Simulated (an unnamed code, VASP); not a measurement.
# Ru4W: VASP beside the unnamed code, part 2 of 2

Wanted: the spread between two codes on one cell, functional and k mesh.

VASP 6.6.1 and the unnamed code.

So far: The starting structure; VASP: single point, PBEsol.

### 3. The unnamed code: single point, PBEsol

Level of this step: the unnamed code beside VASP: Kohn-Sham DFT, plane waves, PBEsol (unnamed code).

The unnamed code runs on its default PAW (the set named soft_2) files.

The same cell, functional, mesh and smearing now go to the unnamed code, which takes its cutoff from its data sets.

The input, input.yaml:

```yaml
crystal:
  lattice:
    - [6.34, 0.0, 0.0]
    - [3.17, 4.4830569927, 0.0]
    - [0.0, 0.0, 22.9661139854]
  atoms:
    - { symbol: Ru, position: [0.0, 0.0, 0.6755527983] }
    - { symbol: Ru, position: [0.5, 0.0, 0.6755527983] }
    - { symbol: Ru, position: [0.0, 0.5, 0.6755527983] }
    - { symbol: Ru, position: [0.5, 0.5, 0.6755527983] }
    - { symbol: Ru, position: [0.75, 0.5, 0.5891024929] }
    - { symbol: Ru, position: [0.25, 0.5, 0.5891024929] }
    - { symbol: Ru, position: [0.75, 0.0, 0.5891024929] }
    - { symbol: Ru, position: [0.25, 0.0, 0.5891024929] }
    - { symbol: Ru, position: [0.75, 0.5, 0.4108975071] }
    - { symbol: Ru, position: [0.25, 0.5, 0.4108975071] }
    - { symbol: Ru, position: [0.75, 0.0, 0.4108975071] }
    - { symbol: Ru, position: [0.25, 0.0, 0.4108975071] }
    - { symbol: Ru, position: [0.0, 0.0, 0.3244472017] }
    - { symbol: Ru, position: [0.5, 0.0, 0.3244472017] }
    - { symbol: Ru, position: [0.0, 0.5, 0.3244472017] }
    - { symbol: Ru, position: [0.5, 0.5, 0.3244472017] }
    - { symbol: W, position: [0.0, 0.0, 0.5] }
    - { symbol: W, position: [0.5, 0.0, 0.5] }
    - { symbol: W, position: [0.0, 0.5, 0.5] }
    - { symbol: W, position: [0.5, 0.5, 0.5] }
hamiltonian:
  xc: pbesol
  pseudopotentials: { kind: paw }
kpoints:
  mp_grid: { grid: [5, 5, 1] }
scf:
  occupations: { method: gaussian, width: 0.1 }
  n_extra_bands: 9
output:
  forces: true
  eigenvalues: true
  write_density: true
  write_potential: true
  elf: true
  volumetric_format: npy
```

On the command line:

```
$ dft run input.yaml --threads 8 --pin off --max-ram 18432MiB --backend cpu --events-out ev --progress --plain --runs-dir out
```

Numbers of over 12 decimals in the logs are rounded to 6 here.

What it wrote:

```text
scf.n_extra_bands = 9 over 156 filled bands (N_el = 312.0): the run solves 165 bands
Engine: dft, aarch64-unknown-linux-gnu
Pseudopotentials: kind: paw
Pseudopotential: Ru, paw, valence charge 16, recommended cutoff 420 eV (normal), Ru.paw
Pseudopotential: W, paw, valence charge 14, recommended cutoff 420 eV (normal), W.paw
Functional definition: PBEsol
  exchange = pbesol_x
  correlation = pbesol_c
Crystal: 20 atoms, lattice volume = 652.756 Å³
Basis set: ecut = 420 eV, 12717 PW (Γ), exchange–correlation on 90×80×320 points (8 copies of the dense FFT grid, shifted against one another)
Bands: 165, of which v1, the nominal top of the filled ones, is band 156 counted from 1 (155 counted from 0)
Symmetry: 32 space group operations
Space group: Cmmm (ITA 65), of the structure as read, at distance tolerance 8.7e-5 Å
k-points: 9 of 25
Non-local potential: Ru, projectors of the file, l = 0: 3, l = 1: 2, l = 2: 2, l = 3: 1
Non-local potential: W, projectors of the file, l = 0: 3, l = 1: 2, l = 2: 2, l = 3: 1
PAW form: soft (Blöchl's): semilocal exchange-correlation on the pseudo side does not see the compensation charge
PAW frozen core: Ru, regenerated for the run's functional, and the local potential with it (the file was generated under x = pbe(κ = 0.804, μ = 0.219515), c = pbe(β = 0.066725))
PAW frozen core: W, regenerated for the run's functional, and the local potential with it (the file was generated under x = pbe(κ = 0.804, μ = 0.219515), c = pbe(β = 0.066725))
PAW one-centre angular grid: Ru, 590 points (default); XC on 64 Gauss nodes
PAW one-centre angular grid: W, 590 points (default); XC on 64 Gauss nodes
Initial density: superposition of atomic densities (neutral atoms: chi_scale 0, normalization atom), corrected by the library's trained network
Initial wavefunctions: pseudopotential atomic-orbital guess
Functional: x = pbesol(κ = 0.804, μ = 0.123457), c = pbesol(β = 0.046)
SCF iter   1: F=—  HF=-134069.493060 eV  |F-HF|=—  |Δ(HF+E_count)|=         —  Δρ=9.73e-3  dr2=2.14e0  ethr=1.77e-3  ⟨swp⟩=7.9  Hψ=6957  notcnv=0
preconditioner: auto → LDOS  [metal: Δε(μ)=0.016 eV  Ē_g=3.161 eV  σ=0.100 eV  W_gap=0.09  n_scr=148 (ndim 8)  ℏωp=17.9 eV  f_vac=0.497  D(μ)=41.75/eV (n_scr^D=422)  β→1.0]
SCF iter   2: F=—  HF=-134069.389787 eV  |F-HF|=—  |Δ(HF+E_count)|=   1.03e-1  Δρ=5.59e-3  dr2=1.32e-1  ethr=6.86e-4  ⟨swp⟩=2.3  Hψ=2404  notcnv=0
SCF iter   3: F=—  HF=-134069.373621 eV  |F-HF|=—  |Δ(HF+E_count)|=   1.62e-2  Δρ=3.13e-3  dr2=6.08e-2  ethr=4.22e-5  ⟨swp⟩=3.0  Hψ=3165  notcnv=0
SCF iter   4: F=—  HF=-134069.364011 eV  |F-HF|=—  |Δ(HF+E_count)|=   9.61e-3  Δρ=5.47e-4  dr2=1.99e-3  ethr=1.95e-5  ⟨swp⟩=2.8  Hψ=2550  notcnv=0
SCF iter   5: F=—  HF=-134069.364185 eV  |F-HF|=—  |Δ(HF+E_count)|=   1.74e-4  Δρ=1.43e-4  dr2=2.06e-4  ethr=6.38e-7  ⟨swp⟩=2.9  Hψ=2801  notcnv=0
SCF iter   6: F=—  HF=-134069.364297 eV  |F-HF|=—  |Δ(HF+E_count)|=   1.12e-4  Δρ=6.98e-5  dr2=6.25e-5  ethr=6.61e-8  ⟨swp⟩=2.8  Hψ=2523  notcnv=0
SCF iter   7: F=—  HF=-134069.364580 eV  |F-HF|=—  |Δ(HF+E_count)|=   2.83e-4  Δρ=2.55e-5  dr2=8.58e-6  ethr=2.00e-8  ⟨swp⟩=2.7  Hψ=2358  notcnv=0
SCF iter   8: F=—  HF=-134069.364590 eV  |F-HF|=—  |Δ(HF+E_count)|=   9.61e-6  Δρ=7.75e-6  dr2=8.20e-7  ethr=2.75e-9  ⟨swp⟩=3.0  Hψ=2668  notcnv=0
SCF iter   9: F=-134069.364592 eV  HF=-134069.364592 eV  |F-HF|=3.45e-7  |Δ(HF+E_count)|=   1.82e-6  Δρ=2.92e-6  dr2=3.01e-8  ethr=3.21e-11  ⟨swp⟩=13.8  Hψ=14411  notcnv=0
SCF 1 converged in 9 iterations: F = -134069.364592 eV  dr2 = 3.01e-8
  greatest PAW one-centre occupation: 1.000 electrons in one spin orbital (limit 2), on the W atom at site 19 (counted from 0), in its partial waves of l = 0
WARN: The output density's exchange-correlation potential varies sharply where the density is thin. Do not read a vacuum level from v_tot or v_xc, or from such a field of the output density. On a cell that repeats whose density bears no net charge and no dipole along the vacuum's axis use v_es (v_loc + v_h of the components); under efield.dipole_correction with no amplitude use v_es + v_field, which holds any externa [...]
SCF converged after 9 iterations
Free energy (F): -134069.364592 eV
Harris-Foulkes:  -134069.364592 eV  (|F-HF|=3.45e-7)
Internal energy: -134069.155545 eV  (E = F + TS)
E sigma→0 (E₀):  -134069.260068 eV
Entropy (-TS):   -0.209047 eV (-10.452 meV/atom)
Fermi energy:    7.081043 eV
--- Per-component energies (eV) ---
  E_band       = -6179.807027
  E_kinetic    = 10000.547478
  E_local      = -395275.083579  (includes V_loc(G=0)·N_el)
  E_nonlocal   = 5554.783697
  E_hartree    = 191178.651959
  E_xc         = -4066.435107
  E_vxc        = -4738.636128  (∫ρ·V_xc dr)
  E_paw        = -88143.269564  (= ΣΔE_a)
  E_vpaw       = -4078.751870  (= ΣTr[D̂ρ^β])
  E_aug_tail   = -0.003155  (compensation charges beyond the density's cutoff)
  E_ewald      = 146676.712821
  E_core_change = 4.939904  (= ΣΔE_core)
  E_smearing   = -0.209047  (= −TS)
  E_closure    = 0.000000  (closes the sum)
  Σ components = -134069.364592   (vs F -134069.364592, Δ=0.00e0)
--- Forces (eV/Å), atoms counted from 1 ---
  atom   1  Ru     0.00000000    -0.00000000    -0.03676626
  atom   2  Ru     0.00000000    -0.00000000    -0.03676626
  atom   3  Ru     0.00000000    -0.00000000    -0.03676626
  atom   4  Ru     0.00000000    -0.00000000    -0.03676626
  atom   5  Ru    -0.00000000    -0.00000000     0.15219569
  atom   6  Ru    -0.00000000    -0.00000000     0.15219569
  atom   7  Ru    -0.00000000    -0.00000000     0.15219569
  atom   8  Ru    -0.00000000     0.00000000     0.15219569
  atom   9  Ru     0.00000000    -0.00000000    -0.15219569
  atom  10  Ru     0.00000000     0.00000000    -0.15219569
  atom  11  Ru     0.00000000     0.00000000    -0.15219569
  atom  12  Ru     0.00000000    -0.00000000    -0.15219569
  atom  13  Ru    -0.00000000     0.00000000     0.03676626
  atom  14  Ru    -0.00000000     0.00000000     0.03676626
  atom  15  Ru    -0.00000000     0.00000000     0.03676626
  atom  16  Ru    -0.00000000     0.00000000     0.03676626
  atom  17  W      0.00000000     0.00000000     0.00000000
  atom  18  W      0.00000000     0.00000000    -0.00000000
  atom  19  W     -0.00000000    -0.00000000     0.00000000
  atom  20  W      0.00000000     0.00000000    -0.00000000
  max |Σ_I F_I| component: 9.71e-17 eV/Å
--- Band table (eV; the first three rows and the last of 9) ---
  k-point 0: bands = [... 152 lower, 7.2169, 7.2403, 7.2890, 7.3178, 7.3206, 7.3864, 7.4538, 7.4538, ... 5 higher]
  k-point 1: bands = [... 152 lower, 7.0345, 7.1021, 7.1352, 7.1352, 7.1393, 7.1959, 7.2706, 7.2706, ... 5 higher]
  k-point 2: bands = [... 152 lower, 6.5676, 6.8347, 6.8407, 6.8627, 6.8997, 7.0041, 7.0041, 7.0480, ... 5 higher]
  k-point 8: bands = [... 152 lower, 6.7948, 6.8122, 6.9393, 6.9938, 7.0476, 7.1303, 7.1387, 7.2869, ... 5 higher]
```

The job ended after 22 s (8 threads of Arm Neoverse N1, shared host; peak memory 4.3 GiB; 2.8 min of CPU time).

### 4. Comparison

Known differences besides the PAW data sets themselves: the data sets hold 312 valence electrons in the unnamed code (default PAW (the set named soft_2) files) and 248 in VASP; the cutoff is 420 eV in the unnamed code and 330 eV in VASP (PREC = Normal, projectors in real space); the unnamed code makes its cores anew for this functional, VASP keeps those of its PBE data sets. Total energies have different zeros and are not compared.

Forces on 10 of the 20 atoms, picked by the larger force of the two programs (eV/Å; atoms numbered as in POSCAR):

```csv
atom,"unnamed code x, y, z","VASP x, y, z"
Ru1,"0.000, 0.000, -0.037","0.000, 0.000, -0.047"
Ru2,"0.000, 0.000, -0.037","0.000, 0.000, -0.047"
Ru5,"0.000, 0.000, 0.152","0.000, 0.000, 0.128"
Ru6,"0.000, 0.000, 0.152","0.000, 0.000, 0.128"
Ru7,"0.000, 0.000, 0.152","0.000, 0.000, 0.128"
Ru8,"0.000, 0.000, 0.152","0.000, 0.000, 0.128"
Ru9,"0.000, 0.000, -0.152","0.000, 0.000, -0.128"
Ru10,"0.000, 0.000, -0.152","0.000, 0.000, -0.128"
Ru11,"0.000, 0.000, -0.152","0.000, 0.000, -0.128"
Ru12,"0.000, 0.000, -0.152","0.000, 0.000, -0.128"
```

The forces differ by 9.5 meV/Å r.m.s., which is 19.0 % of the r.m.s. force of 0.05 eV/Å (both taken over all components).

### 5. Outcome

| Item | Value |
| --- | --- |
| r.m.s. force difference (single point, PBEsol) | 9.5 meV/Å |

The r.m.s. force difference is 9.5 meV/Å (single point, PBEsol), within the 12 meV/Å picked in this series as the mark of a large difference. Differences of this kind measure data sets and numerical settings, not the functional's error against experiment.

[Lines on the potential files, build, host, timing and source positions are cut from VASP's logs without a mark.]

[Logs are printed without paths, hosts, clocks, repeated set-up lines and the standing remarks that a program may print on its own settings, such as how far it seeks lower states.]

[Hosts, paths, dates, database ids (printed as entryN), source tags and the programs' standing remarks are cut or masked in the printed files.]
